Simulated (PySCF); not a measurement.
Gas-phase reaction: CH₃SiH₃ + C₃H₆ (cyclic) → Si(CH₃)₄

Computed with PySCF (xtb for GFN2) and rigid-rotor harmonic-oscillator thermochemistry at 1 bar. † marks an energy on the PBE0/def2-TZVP geometry and frequencies; other levels use their own. CCSD(T) freezes the core. 6-31G* has spherical d functions here. All species are closed-shell singlets. B3LYP is the form with VWN-RPA correlation. CCSD(T) isn't extrapolated to the basis-set limit. The harmonic model lacks anharmonicity and excited electronic states, which grow with temperature; levels with a mode under 35 cm⁻¹ are left out. Internal rotation in CH₃SiH₃, Si(CH₃)₄ is treated as a harmonic vibration of one conformer, which makes the entropy rough.

```csv
level,"ΔE electronic, kJ","ΔH°(298 K), kJ","ΔS°(298 K), J/K","ΔG°(2000 K), kJ"
B3LYP/6-31G*,-224,-208,-135,26
B3LYP/def2-TZVP†,-230,-216,-136,17
BLYP/def2-TZVP†,-221,-207,-136,26
CCSD(T)/def2-SVP†,-220,-205,-136,27
GFN2-xTB,-50,-29,-121,185
PBE/def2-SVP,-224,-209,-135,24
PBE0/def2-SVP†,-231,-216,-136,16
PBE0/def2-TZVP,-241,-227,-136,6
r2SCAN/def2-TZVP†,-254,-240,-136,-7
LDA/def2-TZVP†,-260,-246,-136,-13
ωB97M-V/def2-TZVP†,-254,-240,-136,-7
```
ΔH° is lowest at LDA/def2-TZVP† and highest at GFN2-xTB. No reference value is set beside these.
